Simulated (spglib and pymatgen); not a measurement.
Consider the following.

```xyz
24
Lattice="11.8282 0.0000 0.0000 0.0000 7.5300 0.0000 0.0000 0.0000 9.8772" Properties=species:S:1:pos:R:3 pbc="T T T"
Rb     2.1403     1.8825     6.5703
Rb     9.6879     5.6475     3.3069
Rb     3.7738     5.6475     1.6317
Rb     8.0544     1.8825     8.2455
Al     0.7356     1.8825     1.8812
Al    11.0926     5.6475     7.9960
Al     5.1785     5.6475     6.8198
Al     6.6497     1.8825     3.0574
Br     4.5633     1.8825     4.0111
Br     7.2649     5.6475     5.8660
Br     1.3508     5.6475     8.9497
Br    10.4774     1.8825     0.9275
Br     2.4435     1.8825     0.3424
Br     9.3847     5.6475     9.5347
Br     3.4706     5.6475     5.2810
Br     8.3576     1.8825     4.5961
Br     0.9541     0.0117     3.2291
Br    10.8741     7.5184     6.6480
Br     4.9600     7.5184     8.1677
Br     6.8682     0.0117     1.7094
Br     6.8682     3.7533     1.7094
Br     4.9600     3.7767     8.1677
Br    10.8741     3.7767     6.6480
Br     0.9541     3.7533     3.2291
```

Problem. Determine the space group and list the independent atoms.

Solution. Orthorhombic, point group mmm, Pearson symbol oP24; the primitive cell holds 24 atoms. Sites, in one of the equivalent choices of origin:

Space group Pnma (No. 62); a = 11.8282 Å, b = 7.5300 Å, c = 9.8772 Å, α = 90.00°, β = 90.00°, γ = 90.00°

```json
[
 {"atom": "Rb", "site": "4c", "symmetry": ".m.", "x": "0.1809", "y": "0.2500", "z": "0.6652"},
 {"atom": "Al", "site": "4c", "symmetry": ".m.", "x": "0.0622", "y": "0.2500", "z": "0.1905"},
 {"atom": "Br", "site": "4c", "symmetry": ".m.", "x": "0.3858", "y": "0.2500", "z": "0.4061"},
 {"atom": "Br", "site": "4c", "symmetry": ".m.", "x": "0.2066", "y": "0.2500", "z": "0.0347"},
 {"atom": "Br", "site": "8d", "symmetry": "1", "x": "0.0807", "y": "0.0015", "z": "0.3269"}
]
```

Structure: Materials Project mp-1209467, relaxed with DFT. Analysis: spglib and pymatgen, 0.01 Å.
